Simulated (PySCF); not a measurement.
Gas-phase reaction: SnH₃Cl = SnHCl + 2 H

Energies from PySCF, thermal terms from the rigid-rotor harmonic-oscillator model, ideal gas at 1 bar. † marks an energy on the PBE0/def2-TZVP geometry and frequencies. MP2 freezes the core. Open shells (unrestricted): H (multiplicity 2); the rest are closed-shell singlets. B3LYP is the form with VWN-RPA correlation. Sn: scalar-relativistic def2 core potential, no spin-orbit coupling. SnH₃Cl, SnHCl: computed as isolated molecules; such fragments, hydroxides, amides, oligomers or adducts are transient or little studied in the gas. MP2 isn't extrapolated to the basis-set limit.

B3LYP/def2-TZVP† gives ΔH°(298 K) = 450 kJ.

What do MP2/def2-TZVPP†, BLYP/def2-TZVP†, PBE0/def2-SVP† give?

MP2/def2-TZVPP†: 446 kJ; BLYP/def2-TZVP†: 428 kJ; PBE0/def2-SVP†: 449 kJ. For scale, ΔH°(298 K) is 450 kJ at this level, 470 kJ at ωB97M-V/def2-TZVP†, and runs from 369 to 510 kJ over the 18 levels computed.
